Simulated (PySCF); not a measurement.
C2H11FSi3, SMILES F[C@@H]([SiH3])[SiH2]C[SiH3].

Coordinates come from a B3LYP-D3(BJ)/def2-SVP optimisation. The structure was generated by enumeration; whether it is a known compound was not checked. Other conformers were not sampled.

Computed with TDA-ωB97X/def2-SVPD (PySCF).

Vertical excitations. 

```json
[
 {"state": "S1", "energy (eV)": "7.23", "λ (nm)": "171", "f": "0.017", "main pairs": "HOMO→LUMO 35 %, HOMO→LUMO+2 22 %, HOMO→LUMO+1 18 %, HOMO→LUMO+6 7 %"},
 {"state": "S2", "energy (eV)": "7.90", "λ (nm)": "157", "f": "0.091", "main pairs": "HOMO→LUMO+1 56 %, HOMO→LUMO 29 %"},
 {"state": "S3", "energy (eV)": "8.09", "λ (nm)": "153", "f": "0.004", "main pairs": "HOMO−1→LUMO 32 %, HOMO−1→LUMO+2 14 %, HOMO−1→LUMO+1 11 %"},
 {"state": "S4", "energy (eV)": "8.36", "λ (nm)": "148", "f": "0.042", "main pairs": "HOMO→LUMO+6 14 %, HOMO→LUMO 14 %, HOMO→LUMO+2 11 %, HOMO→LUMO+5 11 %"},
 {"state": "S5", "energy (eV)": "8.46", "λ (nm)": "147", "f": "0.095", "main pairs": "HOMO−2→LUMO 23 %, HOMO−1→LUMO 20 %, HOMO→LUMO+5 15 %, HOMO→LUMO+4 9 %"},
 {"state": "S6", "energy (eV)": "8.60", "λ (nm)": "144", "f": "0.006", "main pairs": "HOMO−1→LUMO+1 36 %, HOMO→LUMO+4 22 %, HOMO−1→LUMO 8 %"},
 {"state": "T1", "energy (eV)": "6.62", "λ (nm)": "187", "f": "0", "main pairs": "HOMO→LUMO 33 %, HOMO→LUMO+2 23 %, HOMO→LUMO+1 12 %, HOMO→LUMO+6 9 %"},
 {"state": "T2", "energy (eV)": "7.52", "λ (nm)": "165", "f": "0", "main pairs": "HOMO→LUMO+1 32 %, HOMO→LUMO 14 %, HOMO−1→LUMO 12 %, HOMO−1→LUMO+1 8 %"}
]
```
Triplets are in the Tamm–Dancoff approximation.
